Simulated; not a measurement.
## How a calculation on a sheet of Sn (2 atoms in the cell) responds to its settings

```
CELL_PARAMETERS angstrom
      4.57236     0.00000     0.00000
     -2.28618     3.95978     0.00000
      0.00000     0.00000    14.00000
ATOMIC_POSITIONS crystal
  Sn 0.99891 0.97381 0.50052
  Sn 0.66776 0.35952 0.49948
```

Base run A: PBEsol, default PAW files made with PBE, self-consistent single point.

Its settings: basis.ecutwfc = 420 eV; kpoints.mp_grid.grid = 11 11 1; hamiltonian.xc = pbesol; hamiltonian.pseudopotentials = {kind: paw} (the program's default PAW files); scf.occupations.method = cold; scf.occupations.width = 0.1 eV.

The starting cell was generated: these elements placed on a structure prototype, without a prior relaxation; it need not be a known phase or ordering of this composition. Its atoms were displaced at random. In the base run, forces exceed 1 eV/Å.

ΔF is the free energy per atom less that of run A. 

Run A gave: largest force (eV/Å) 3.319; TS (meV/atom) 0.2.

Runs:
- B: scf.occupations.width = 0.002 eV
- C: scf.occupations.width = 0.01 eV
- D: scf.occupations.width = 0.025 eV
- E: scf.occupations.width = 0.05 eV
- F: scf.occupations.width = 0.15 eV
- G: scf.occupations.width = 0.2 eV
- H: scf.occupations.width = 0.3 eV
- I: scf.occupations.width = 0.5 eV
- J: scf.occupations.width = 0.8 eV

Problem. What does run J change against A?

Solution. The free energy rises by 20.2 meV/atom and the largest force goes from 3.319 to 3.270 eV/Å.

```tsv
run	ΔF (meV/atom)	largest force (eV/Å)	TS (meV/atom)
A	0.00	3.319	0.2
B	0.43	3.326	0.0
C	0.41	3.325	0.0
D	0.35	3.322	0.1
E	0.23	3.320	0.2
F	0.26	3.324	-1.3
G	0.74	3.317	-2.0
H	1.94	3.300	-4.5
I	7.0	3.273	-17.7
J	20.2	3.270	-40.8
```

Keys are those of the program.
